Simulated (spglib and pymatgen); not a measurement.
An unreduced description of a crystal follows.

```yaml
crystal:
  lattice:
    - [-6.97478, 6.97478, 3.77223]
    - [6.97478, 0.00000, 3.77223]
    - [0.00000, 6.97478, 3.77223]
  atoms:
    - { symbol: B, position: [0.67243, 0.63597, 0.22559] }
    - { symbol: B, position: [0.05897, 0.56396, 0.70324] }
    - { symbol: B, position: [0.96461, 0.42815, 0.43341] }
    - { symbol: B, position: [0.58953, 0.23033, 0.71413] }
    - { symbol: B, position: [0.49517, 0.09452, 0.44430] }
    - { symbol: B, position: [0.76679, 0.77178, 0.49542] }
    - { symbol: B, position: [0.88171, 0.02251, 0.92195] }
    - { symbol: B, position: [0.78735, 0.88670, 0.65212] }
    - { symbol: Co, position: [0.10844, 0.05268, 0.87616] }
    - { symbol: Co, position: [0.17818, 0.36411, 0.28059] }
    - { symbol: Co, position: [0.44570, 0.60580, 0.27138] }
    - { symbol: Co, position: [0.39404, 0.83828, 0.09056] }
    - { symbol: Co, position: [0.37596, 0.29437, 0.86695] }
    - { symbol: Co, position: [0.16010, 0.82020, 0.05698] }
    - { symbol: Co, position: [0.89258, 0.57851, 0.06619] }
    - { symbol: Co, position: [0.66156, 0.07997, 0.08135] }
    - { symbol: Sm, position: [0.02707, 0.32924, 0.07377] }
    - { symbol: Sm, position: [0.52707, 0.32924, 0.07377] }
```

Q: Determine the space group and list the independent atoms.

A: Tetragonal, point group 4/m, Pearson symbol tP18; the primitive cell holds 18 atoms. Sites, in one of the equivalent choices of origin:

Space group P4₂/n, origin choice 1 (No. 86); a = b = 6.9748 Å, c = 3.7722 Å, α = β = γ = 90.00°

```json
[
 {"atom": "Sm", "site": "2a", "symmetry": "-4..", "x": "0.0000", "y": "0.0000", "z": "0.0000"},
 {"atom": "Co", "site": "8g", "symmetry": "1", "x": "0.6162", "y": "0.1421", "z": "0.1072"},
 {"atom": "B", "site": "8g", "symmetry": "1", "x": "0.3386", "y": "0.2028", "z": "0.1039"}
]
```

Structure: Materials Project mp-1105839, relaxed with DFT. Worked out with spglib and pymatgen to 0.01 Å.
